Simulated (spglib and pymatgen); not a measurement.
Given:

```cif
data_Ga4Li4O24Se8
_chemical_formula_sum 'Li4 Ga4 Se8 O24'
_space_group_name_H-M_alt 'P 1'
_space_group_IT_number 1
_cell_length_a 9.09430
_cell_length_b 9.09430
_cell_length_c 9.09430
_cell_angle_alpha 107.665
_cell_angle_beta 107.665
_cell_angle_gamma 113.147
loop_
_space_group_symop_operation_xyz
  'x, y, z'
loop_
_atom_site_label
_atom_site_type_symbol
_atom_site_fract_x
_atom_site_fract_y
_atom_site_fract_z
_atom_site_occupancy
Li1 Li 0.43923 0.12500 0.81423 1
Li2 Li 0.87500 0.68923 0.31423 1
Li3 Li 0.31077 0.62500 0.18577 1
Li4 Li 0.37500 0.56077 0.68577 1
Ga1 Ga 0.16267 0.12500 0.53767 1
Ga2 Ga 0.87500 0.41267 0.03767 1
Ga3 Ga 0.58733 0.62500 0.46233 1
Ga4 Ga 0.37500 0.83733 0.96233 1
Se1 Se 0.60577 0.38455 0.67176 1
Se2 Se 0.61545 0.28721 0.22122 1
Se3 Se 0.71279 0.93401 0.32824 1
Se4 Se 0.06599 0.39423 0.77878 1
Se5 Se 0.14423 0.31599 0.27878 1
Se6 Se 0.13455 0.85577 0.17176 1
Se7 Se 0.03721 0.86545 0.72122 1
Se8 Se 0.68401 0.96279 0.82824 1
O1 O 0.43024 0.29770 0.72098 1
O2 O 0.70230 0.42328 0.13254 1
O3 O 0.57672 0.70926 0.27902 1
O4 O 0.29074 0.56976 0.86746 1
O5 O 0.31976 0.54074 0.36746 1
O6 O 0.04770 0.68024 0.22098 1
O7 O 0.17328 0.95230 0.63254 1
O8 O 0.45926 0.82672 0.77902 1
O9 O 0.59022 0.56610 0.65846 1
O10 O 0.43390 0.09236 0.02412 1
O11 O 0.90764 0.93176 0.34154 1
O12 O 0.06824 0.40978 0.97588 1
O13 O 0.15978 0.31824 0.47588 1
O14 O 0.31610 0.84022 0.15846 1
O15 O 0.84236 0.68390 0.52412 1
O16 O 0.68176 0.15764 0.84154 1
O17 O 0.79261 0.50505 0.87756 1
O18 O 0.49495 0.37251 0.28756 1
O19 O 0.62749 0.91505 0.12244 1
O20 O 0.08495 0.20739 0.71244 1
O21 O 0.95739 0.33495 0.21244 1
O22 O 0.25505 0.04261 0.37756 1
O23 O 0.12251 0.74495 0.78756 1
O24 O 0.66505 0.87749 0.62244 1
```

Problem. Determine the space group and list the independent atoms.

Solution. Tetragonal, point group -42m, Pearson symbol tI80; the primitive cell holds 40 atoms. Sites, in one of the equivalent choices of origin:

Space group I-42d (No. 122); a = 10.734 Å, b = 10.734 Å, c = 10.019 Å, α = 90.00°, β = 90.00°, γ = 90.00°

```json
[
 {"atom": "Li", "site": "8d", "symmetry": ".2.", "x": "0.4358", "y": "0.2500", "z": "0.1250"},
 {"atom": "Ga", "site": "8d", "symmetry": ".2.", "x": "0.2500", "y": "0.2123", "z": "0.3750"},
 {"atom": "Se", "site": "16e", "symmetry": "1", "x": "0.2253", "y": "0.0535", "z": "0.0907"},
 {"atom": "O", "site": "16e", "symmetry": "1", "x": "0.2942", "y": "0.0732", "z": "0.2465"},
 {"atom": "O", "site": "16e", "symmetry": "1", "x": "0.3172", "y": "0.1587", "z": "0.0011"},
 {"atom": "O", "site": "16e", "symmetry": "1", "x": "0.0826", "y": "0.2050", "z": "0.2899"}
]
```

Structure: Materials Project mp-1198930, relaxed with DFT. (spglib and pymatgen; tolerance 0.01 Å.)
